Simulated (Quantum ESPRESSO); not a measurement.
Field gradients of K2RbScF6 from the PAW reconstruction of the field gradient on a scalar-relativistic PBE ground state (a modified build of Quantum ESPRESSO, JTH datasets), 22.5 Ha, k-mesh 4×4×4 through Γ:

```yaml
crystal:
  lattice:
    - [0.00000, 4.66902, 4.66902]
    - [4.66902, 0.00000, 4.66902]
    - [4.66902, 4.66902, 0.00000]
  atoms:
    - { symbol: K, position: [0.75000, 0.75000, 0.75000] }
    - { symbol: K, position: [0.25000, 0.25000, 0.25000] }
    - { symbol: Rb, position: [0.50000, 0.50000, 0.50000] }
    - { symbol: Sc, position: [0.00000, 0.00000, 0.00000] }
    - { symbol: F, position: [0.78250, 0.21750, 0.21750] }
    - { symbol: F, position: [0.21750, 0.78250, 0.78250] }
    - { symbol: F, position: [0.21750, 0.78250, 0.21750] }
    - { symbol: F, position: [0.78250, 0.21750, 0.78250] }
    - { symbol: F, position: [0.21750, 0.21750, 0.78250] }
    - { symbol: F, position: [0.78250, 0.78250, 0.21750] }
```
The cell comes from the Materials Project (a computed structure). It is K2RbScF6 in Fm-3m; whether this form has been observed was not checked. Stability against distortions was not tested. The run has no spin polarisation.

Vzz is the sum of three terms, each taken along its main axis: the smooth valence density, the ions (nucleus and frozen core) with the augmentation charges of all other spheres, and the all-electron minus smooth density in the atom's own sphere. The split hangs on the datasets.  Cores are frozen. Against all-electron runs on small test molecules, this scheme's |Vzz| missed by −6 to +4 % (−29 % in KF) on F.

| site | smooth valence density | ions and other spheres | own sphere | Vzz (a.u.) |
|---|---|---|---|---|
| F (atoms 5, 6, 7, 8, 9, 10) | -0.355 | 0.389 | ___ | ___ |

### Question
Some entries are withheld; supply them.

### Answer

- F (atoms 5, 6, 7, 8, 9, 10), own sphere: 0.081
- F (atoms 5, 6, 7, 8, 9, 10), Vzz (a.u.): 0.114
